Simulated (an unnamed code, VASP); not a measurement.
# SiC (Moissanite 3C) in two plane-wave programs

One calculation is typed for both programs; each brings its own data sets and cutoff. How far apart do they land?

Method: plane waves, with VASP 6.6.1 beside it; single point at PBEsol, in the unnamed code.

### Step 1. The starting structure

It takes space group F-43m (No. 216, cubic). Conventional cell: a = 4.358 Å, b = 4.358 Å, c = 4.358 Å, α = 90.00°, β = 90.00°, γ = 90.00°. Si has 4 C at 1.89 Å nearest. Nearest to C lie 4 Si at 1.89 Å. Farther neighbours are not listed.

Structure file:

```xyz
2
Lattice="0.0000 2.1790 2.1790 2.1790 0.0000 2.1790 2.1790 2.1790 0.0000" Properties=species:S:1:pos:R:3 pbc="T T T"
Si    0.0000    0.0000    0.0000
C     3.2685    3.2685    3.2685
```

### Step 2. VASP: single point, PBEsol

A single point gives forces, pressure and levels at one fixed geometry, so differences don't come from the geometry; what else differs is listed under the comparison.

Lines of VASP's logs that name or quote its potential files are left out.

File INCAR:

```
SYSTEM = SiC
PREC = Accurate
ENCUT = 520
EDIFF = 1E-05
NELM = 100
ISMEAR = 0
SIGMA = 0.05
LREAL = .FALSE.
ALGO = Normal
GGA = PS
NBANDS = 10
LORBIT = 11
LWAVE = .FALSE.
LCHARG = .FALSE.
KPAR = 2
```

File POSCAR:

```
SiC
1.0
    0.0000000000      2.1790000000      2.1790000000
    2.1790000000      0.0000000000      2.1790000000
    2.1790000000      2.1790000000      0.0000000000
Si C
1 1
Direct
    0.0000000000      0.0000000000      0.0000000000
    0.7500000000      0.7500000000      0.7500000000
```

File KPOINTS:

```
Automatic mesh
0
Gamma
12 12 12
0 0 0
```

PAW data sets: Si and C (PBE family, release 64).

Started as:

```console
> mpirun -np 2 vasp_std
```

Numbers of over 12 decimals in the logs are rounded to 6 here.

The log of the run:

```text
[banner, memory and clock lines left out]
running    2 mpi-ranks, on    1 nodes
 distrk:  each k-point on    1 cores,    2 groups
 distr:  one band on    1 cores,    1 groups

 POSCAR found type information on POSCAR SiC
 POSCAR found :  2 types and       2 ions
|                                                                             |
|               ----> ADVICE to this user running VASP <----                  |
|                                                                             |
|     You enforced a specific xc type in the INCAR file but a different       |
|     [... a line on the potential file left out ...]
|     I HOPE YOU KNOW WHAT YOU ARE DOING!                                     |
|                                                                             |

 LDA part: xc-table for (Slater+PW92), standard interpolation
 POSCAR, INCAR and KPOINTS ok, starting setup
 FFT: planning ... GRIDC
 FFT: planning ... GRID_SOFT
 FFT: planning ... GRID
 WAVECAR not read
 entering main loop
       N       E                     dE             d eps       ncg     rms          rms(c)
DAV:   1     0.313356704240E+01    0.31336E+01   -0.39721E+03  1512   0.665E+02
DAV:   2    -0.171363222837E+02   -0.20270E+02   -0.19238E+02  1926   0.112E+02
DAV:   3    -0.177101405664E+02   -0.57382E+00   -0.57316E+00  1704   0.167E+01
DAV:   4    -0.177124271300E+02   -0.22866E-02   -0.22864E-02  1664   0.134E+00
DAV:   5    -0.177124381152E+02   -0.10985E-04   -0.10985E-04  1668   0.825E-02    0.874E+00
DAV:   6    -0.159954676886E+02    0.17170E+01   -0.62776E+00  1500   0.120E+01    0.392E+00
DAV:   7    -0.159296159474E+02    0.65852E-01   -0.36170E-01  1700   0.367E+00    0.177E+00
DAV:   8    -0.159152559097E+02    0.14360E-01   -0.21215E-02  1500   0.995E-01    0.159E-01
DAV:   9    -0.159150851698E+02    0.17074E-03   -0.15299E-03  1774   0.221E-01    0.110E-01
DAV:  10    -0.159151290931E+02   -0.43923E-04   -0.10842E-04  1548   0.714E-02    0.232E-02
DAV:  11    -0.159151292619E+02   -0.16874E-06   -0.10790E-05   816   0.199E-02
   1 F= -.15915129E+02 E0= -.15915129E+02  d E =-.475621E-14
```

Hardware: 2 MPI ranks of AMD EPYC 7R43 (Zen 3), shared host.

Parts of OUTCAR (step 2):

```text
ion  position               nearest neighbor table
   1  0.000  0.000  0.000-   2 1.89   2 1.89   2 1.89   2 1.89
   2  0.750  0.750  0.750-   1 1.89   1 1.89   1 1.89   1 1.89

  LATTYP: Found a face centered cubic cell.
 ALAT       =     4.3580000000

 Subroutine GETGRP returns: Found 24 space group operations
 (whereof 24 operations were pure point group operations)

The static configuration has the point symmetry T_d .

 Found     72 irreducible k-points:

   k-points           NKPTS =     72   k-points in BZ     NKDIM =     72   number of bands    NBANDS=     10

   dimension x,y,z NGX =    24 NGY =   24 NGZ =   24
   dimension x,y,z NGXF=    48 NGYF=   48 NGZF=   48

   ENCUT  =  520.0 eV  38.22 Ry    6.18 a.u.   5.73  5.73  5.73*2*pi/ulx,y,z

   NELECT =       8.0000    total number of electrons

 k-points in reciprocal lattice and weights: Automatic mesh
   0.00000000  0.00000000  0.00000000       0.001
   0.08333333  0.00000000  0.00000000       0.005
   0.16666667  0.00000000  0.00000000       0.005
   0.25000000  0.00000000  0.00000000       0.005
   0.33333333  0.00000000  0.00000000       0.005
   0.41666667  0.00000000  0.00000000       0.005
   0.50000000  0.00000000  0.00000000       0.002
   0.08333333  0.08333333  0.00000000       0.003
   0.16666667  0.08333333  0.00000000       0.014
[...]
-0.33333333  0.50000000  0.16666667       0.007
  -0.25000000  0.50000000  0.25000000       0.003

 average (electrostatic) potential at core
       1 -80.1168       2 -44.9569

 E-fermi :   8.2961

 k-point     1 :       0.0000    0.0000    0.0000
  band No.  band energies     occupation
      1      -7.3678      2.00000
      2       8.0561      2.00000
      3       8.0561      2.00000
      4       8.0561      2.00000
      5      14.2435      0.00000
      6      15.2989      0.00000
      7      15.2989      0.00000
      8      15.2989      0.00000
      9      22.5127      0.00000
    ...

 k-point     2 :       0.0833    0.0000    0.0000
  band No.  band energies     occupation
      1      -7.2315      2.00000
      2       7.3245      2.00000
      3       7.9603      2.00000
      4       7.9603      2.00000
      5      14.4766      0.00000
      6      15.4562      0.00000
      7      15.4755      0.00000
      8      15.4755      0.00000
      9      21.7434      0.00000
    ...

 k-point     3 :       0.1667    0.0000    0.0000
  band No.  band energies     occupation
      1      -6.8263      2.00000
      2       5.6719      2.00000
      3       7.7239      2.00000
      4       7.7239      2.00000
      5      14.3361      0.00000
      6      15.8176      0.00000
      7      15.8176      0.00000
      8      16.3494      0.00000
      9      20.9413      0.00000
    ...

  Total        0.0240931      0.0240931      0.0240931      0.0000000      0.0000000     -0.0000000
  in kB        1.8655258      1.8655258      1.8655258      0.0000000      0.0000000     -0.0000000
  external PRESSURE =       1.8655258 kB  Pullay stress =       0.0000000 kB

  energy-cutoff  :      520.00
  volume of cell :       20.69
      direct lattice vectors                 reciprocal lattice vectors
     0.000000000  2.179000000  2.179000000    -0.229463056  0.229463056  0.229463056
     2.179000000  0.000000000  2.179000000     0.229463056 -0.229463056  0.229463056
     2.179000000  2.179000000  0.000000000     0.229463056  0.229463056 -0.229463056

 POSITION                                       TOTAL-FORCE (eV/Angst)
 -----------------------------------------------------------------------------------
      0.00000      0.00000      0.00000         0.000000      0.000000      0.000000
      3.26850      3.26850      3.26850        -0.000000     -0.000000     -0.000000
 -----------------------------------------------------------------------------------
    total drift:                               -0.000000     -0.000000     -0.000000

  FREE ENERGIE OF THE ION-ELECTRON SYSTEM (eV)
  ---------------------------------------------------
  free  energy   TOTEN  =       -15.9151292619 eV

  energy  without entropy=      -15.9151292619  energy(sigma->0) =      -15.91512926

 total charge
# of ion       s       p       d       tot
------------------------------------------
    1        0.709   0.973   0.000   1.682
    2        0.833   1.699   0.000   2.532
--------------------------------------------------
tot          1.541   2.672   0.000   4.214

[... 3 further parts left out ...]
```

The run ends at a pressure of 0.19 GPa.

### Step 3. The unnamed code: single point, PBEsol

The unnamed code runs on its default PAW (the set named soft_2) files.

The same cell, functional, mesh and smearing now go to the unnamed code, which takes its cutoff from its data sets.

File input.yaml:

```yaml
crystal:
  lattice:
    - [0.0, 2.179, 2.179]
    - [2.179, 0.0, 2.179]
    - [2.179, 2.179, 0.0]
  atoms:
    - { symbol: Si, position: [0.0, 0.0, 0.0] }
    - { symbol: C, position: [0.75, 0.75, 0.75] }
hamiltonian:
  xc: pbesol
  pseudopotentials: { kind: paw }
kpoints:
  mp_grid: { grid: [12, 12, 12] }
scf:
  occupations: { method: gaussian, width: 0.05 }
  n_extra_bands: 4
output:
  forces: true
  stress: true
  eigenvalues: true
```

Started as:

```console
> dft run input.yaml --threads 2 --pin off --max-ram 4608MiB --backend cpu --events-out ev --progress --plain --runs-dir out
```

The log of the run:

```text
scf.n_extra_bands = 4 over 4 filled bands (N_el = 8.0): the run solves 8 bands
Engine: dft, aarch64-unknown-linux-gnu
Pseudopotentials: kind: paw
Pseudopotential: Si, paw, valence charge 4, recommended cutoff 420 eV (normal), Si.paw
Pseudopotential: C, paw, valence charge 4, recommended cutoff 420 eV (normal), C.paw
Functional definition: PBEsol
  exchange = pbesol_x
  correlation = pbesol_c
Crystal: 2 atoms, lattice volume = 20.692 Å³
Basis set: ecut = 420 eV, 411 PW (Γ), exchange–correlation on 48×48×48 points (8 copies of the dense FFT grid, shifted against one another)
Bands: 8, of which v1, the nominal top of the filled ones, is band 4 counted from 1 (3 counted from 0)
Symmetry: 24 space group operations
Space group: F-43m (ITA 216), of the structure as read, at distance tolerance 2.7e-5 Å
k-points: 72 of 1728 (time reversal used)
Non-local potential: Si, projectors of the file, l = 0: 2, l = 1: 2, l = 2: 2
Non-local potential: C, projectors of the file, l = 0: 2, l = 1: 2, l = 2: 1
PAW form: soft (Blöchl's): semilocal exchange-correlation on the pseudo side does not see the compensation charge
PAW frozen core: Si, regenerated for the run's functional, and the local potential with it (the file was generated under x = pbe(κ = 0.804, μ = 0.219515), c = pbe(β = 0.066725))
PAW frozen core: C, regenerated for the run's functional, and the local potential with it (the file was generated under x = pbe(κ = 0.804, μ = 0.219515), c = pbe(β = 0.066725))
PAW one-centre angular grid: Si, 110 points (default); XC on 64 Gauss nodes
PAW one-centre angular grid: C, 110 points (default); XC on 64 Gauss nodes
Initial density: superposition of atomic densities (neutral atoms: chi_scale 0, normalization atom), corrected by the library's trained network
Initial wavefunctions: pseudopotential atomic-orbital guess
Functional: x = pbesol(κ = 0.804, μ = 0.123457), c = pbesol(β = 0.046)
SCF iter   1: F=—  HF=-868.711107 eV  |F-HF|=—  |Δ(HF+E_count)|=         —  Δρ=8.25e-3  dr2=1.70e-2  ethr=1.77e-3  ⟨swp⟩=5.5  Hψ=4709  notcnv=0
preconditioner: auto → none  [insulator: Δε(μ)=1.138 eV  Ē_g=13.947 eV  σ=0.050 eV  W_gap=1.00  n_scr=0 (ndim 8)  ℏωp=23.1 eV  f_vac=0.000  D(μ)=0.00/eV (n_scr^D=0)  ε∞_Penn≈3.7]
SCF iter   2: F=—  HF=-868.706445 eV  |F-HF|=—  |Δ(HF+E_count)|=   4.66e-3  Δρ=2.42e-3  dr2=1.01e-3  ethr=2.13e-4  ⟨swp⟩=2.5  Hψ=1549  notcnv=0
SCF iter   3: F=—  HF=-868.706163 eV  |F-HF|=—  |Δ(HF+E_count)|=   2.82e-4  Δρ=7.42e-4  dr2=7.26e-5  ethr=1.26e-5  ⟨swp⟩=2.7  Hψ=850  notcnv=0
SCF iter   4: F=—  HF=-868.706166 eV  |F-HF|=—  |Δ(HF+E_count)|=   2.24e-6  Δρ=1.01e-4  dr2=9.37e-7  ethr=9.07e-7  ⟨swp⟩=2.0  Hψ=863  notcnv=0
iter 5 did not close the SCF: its close was put off for the readings that it lacked (scf_convergence_deferred on its scf_iter line)
SCF iter   5: F=-868.706166 eV  HF=-868.706166 eV  |F-HF|=8.05e-9  |Δ(HF+E_count)|=   6.36e-7  Δρ=8.54e-6  dr2=1.44e-8  ethr=1.17e-8  ⟨swp⟩=2.2  Hψ=861  notcnv=0
SCF iter   6: F=-868.706166 eV  HF=-868.706166 eV  |F-HF|=7.31e-11  |Δ(HF+E_count)|=   3.97e-9  Δρ=2.00e-6  dr2=5.64e-10  ethr=1.80e-10  ⟨swp⟩=2.0  Hψ=1787  notcnv=0
SCF 1 converged in 6 iterations: F = -868.706166 eV  dr2 = 5.64e-10
  greatest PAW one-centre occupation: 0.643 electrons in one spin orbital (limit 2), on the C atom at site 1 (counted from 0), in its partial waves of l = 0
SCF converged after 6 iterations
Free energy (F): -868.706166 eV
Harris-Foulkes:  -868.706166 eV  (|F-HF|=7.31e-11)
Internal energy: -868.706166 eV  (E = F + TS)
E sigma→0 (E₀):  -868.706166 eV
Fermi energy:    10.040062 eV
--- Per-component energies (eV) ---
  E_band       = 28.070765
  E_kinetic    = 135.249219
  E_local      = -103.789483  (includes V_loc(G=0)·N_el)
  E_nonlocal   = 51.980124
  E_hartree    = 31.534394
  E_xc         = -104.608591
  E_vxc        = -109.133483  (∫ρ·V_xc dr)
  E_paw        = -594.340722  (= ΣΔE_a)
  E_vpaw       = -9.304282  (= ΣTr[D̂ρ^β])
  E_aug_tail   = 0.000011  (compensation charges beyond the density's cutoff)
  E_ewald      = -284.783780
  E_core_change = 0.052661  (= ΣΔE_core)
  E_smearing   = -0.000000  (= −TS)
  E_closure    = 0.000000  (closes the sum)
  Σ components = -868.706166   (vs F -868.706166, Δ=0.00e0)
--- Forces (eV/Å), atoms counted from 1 ---
  atom   1  Si    -0.00000000     0.00000000     0.00000000
  atom   2  C      0.00000000    -0.00000000     0.00000000
  max |Σ_I F_I| component: 3.70e-17 eV/Å
--- Stress (GPa, compression-positive) ---
       -0.180167      -0.000000      -0.000000
       -0.000000      -0.180167       0.000000
       -0.000000       0.000000      -0.180167
  P = ⅓ Tr σ = -0.1802 GPa (-1.802 kbar)
--- Band table (eV; the first three rows and the last of 72) ---
  k-point 0: bands = ["-6.0030", "9.4181", "9.4181", "9.4181", "15.5855", "16.6610", "16.6610", "16.6610"]
  k-point 1: bands = ["-5.8666", "8.6867", "9.3225", "9.3225", "15.8225", "16.8146", "16.8374", "16.8374"]
  k-point 2: bands = ["-5.4614", "7.0346", "9.0861", "9.0861", "15.6890", "17.1792", "17.1792", "17.7014"]
  k-point 71: bands = ["-0.6964", "2.3768", "4.3699", "4.6750", "14.5383", "18.7819", "18.8303", "19.0456"]
```

It took 0.99 s on 2 threads of Arm Neoverse V2, shared host; peak memory 0.26 GiB.

The column dr2 measures how far the density is from self-consistency, as an energy; F and HF (Harris–Foulkes) agree once it is small.

The run ends at a pressure of -0.18 GPa.

### Step 4. Comparison

Known differences besides the PAW data sets themselves: the cutoff is 420 eV in the unnamed code and 520 eV in VASP; the unnamed code makes its cores anew for this functional, VASP keeps those of its PBE data sets; VASP leaves aspherical gradient terms in its spheres out (LASPH is not set), the unnamed code keeps them. Total energies have different zeros and are not compared.

Compared:

| quantity | unnamed code | VASP | difference |
| --- | --- | --- | --- |
| pressure (GPa) | -0.18 | 0.19 | -0.37 |
| gap on the k mesh (eV) | 1.244 | 1.234 | +0.010 |

The unnamed code's pressure holds a Pulay correction of 0.30 GPa; VASP's holds none.

### Step 5. Results

```
difference in gap on the k mesh (single point, PBEsol) : 0.0096 eV
```

**Reading.** The difference in gap on the k mesh is 0.0096 eV (single point, PBEsol), within the 0.08 eV picked in this series as the mark of a large difference. 1 further run on this material is not shown. How closely two codes agree says nothing of how well the functional describes the real material.

[Lines on the potential files, build, host, timing and source positions are cut from VASP's logs without a mark.]

[Logs are printed without paths, hosts, clocks, repeated set-up lines and the standing remarks that a program may print on its own settings, such as how far it seeks lower states.]

[Hosts, paths, dates, database ids (printed as entryN), source tags and the programs' standing remarks are cut or masked in the printed files.]
